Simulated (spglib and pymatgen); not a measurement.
Simulated powder pattern, Cu Kα1, λ = 1.54056 Å (kinematic, ideal powder, no thermal factors, no anomalous dispersion; the 14 strongest lines at most, above 1 %, up to 2θ = 90°):

| 2θ (°) | I/Imax (%) |
|---|---|
| 21.42 | 41 |
| 21.44 | 19 |
| 30.32 | 49 |
| 30.41 | 100 |
| 30.58 | 99 |
| 30.63 | 49 |
| 43.64 | 52 |
| 43.69 | 27 |
| 53.92 | 18 |
| 54.03 | 19 |
| 54.10 | 21 |
| 54.20 | 22 |
| 54.52 | 23 |
| 63.27 | 15 |

Task: To which candidate does the pattern belong?
(A) Sr3TbRhO6, R-3c, hexagonal axes (No. 167), a = b = 9.7961 Å, c = 11.3627 Å, α = β = 90.00°, γ = 120.00°
(B) Sr2YIrO6, P2₁/c (No. 14), a = 5.8249 Å, b = 5.8799 Å, c = 10.0839 Å, α = γ = 90.00°, β = 124.90°
(C) Sr2TbIrO6, P2₁/c (No. 14), a = 5.8331 Å, b = 5.8909 Å, c = 10.0928 Å, α = γ = 90.00°, β = 124.87°

Result: C, Sr2TbIrO6, P2₁/c (No. 14), a = 5.8331 Å, b = 5.8909 Å, c = 10.0928 Å, α = γ = 90.00°, β = 124.87°

Other candidates: Sr2YIrO6, DFT-relaxed, Materials Project mp-15887; Sr3TbRhO6, DFT-relaxed, Materials Project mp-18705.

The structure is the DFT-relaxed one (GGA, GGA+U or r2SCAN) of Materials Project entry mp-6362. Worked out with spglib and pymatgen to 0.01 Å.
